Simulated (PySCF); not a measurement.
Gas-phase reaction: C₂F₄ + F → C₂F₅

Method: PySCF energies plus ideal-gas RRHO corrections (1 bar). † marks an energy on the PBE0/def2-TZVP geometry and frequencies. MP2 and CCSD(T) freeze the core. Open shells (unrestricted): F (multiplicity 2, electronic degeneracy 6), C₂F₅ (multiplicity 2); the rest are closed-shell singlets. Spin-orbit splitting is ignored; it lowers the true energy and changes the entropy of F. B3LYP is the form with VWN-RPA correlation. C₂F₅: computed as isolated molecules; such fragments, hydroxides, amides, oligomers or adducts are transient or little studied in the gas. MP2 isn't extrapolated to the basis-set limit; its ΔH°(298 K) is -321.6 kJ in def2-SVP and -321.6 kJ in def2-TZVPP. CCSD(T) isn't extrapolated to the basis-set limit. The harmonic model lacks anharmonicity and excited electronic states, which grow with temperature; levels with a mode under 35 cm⁻¹ are left out. Internal rotation in C₂F₅ is treated as a harmonic vibration of one conformer, which makes the entropy rough.

ΔH° and ΔS° at 298 K: B3LYP/def2-TZVP† -293 kJ, -119 J/K; BLYP/def2-TZVP† -292 kJ, -119 J/K; CCSD(T)/def2-SVP† -299 kJ, -119 J/K; HF/def2-TZVP† -240 kJ, -119 J/K; MP2/def2-TZVPP† -322 kJ, -119 J/K.

**Question.** With the heat capacities included, give log10 K (1 bar) at 600, 1000, 1400, 1600, 2500 K from B3LYP/def2-TZVP†, BLYP/def2-TZVP†, CCSD(T)/def2-SVP†, HF/def2-TZVP†, MP2/def2-TZVPP†.

**Answer.** 
```
T (K)  B3LYP/def2-TZVP†  BLYP/def2-TZVP†  CCSD(T)/def2-SVP†  HF/def2-TZVP†  MP2/def2-TZVPP†
-----  ----------------  ---------------  -----------------  -------------  ---------------
600                19.3             19.1               19.8           14.6             21.8
1000                9.1              9.0                9.4            6.3             10.5
1400                4.7              4.6                4.9            2.7              5.8
1600                3.3              3.3                3.5            1.6              4.3
2500                0.0             -0.1                0.1           -1.2              0.5
```
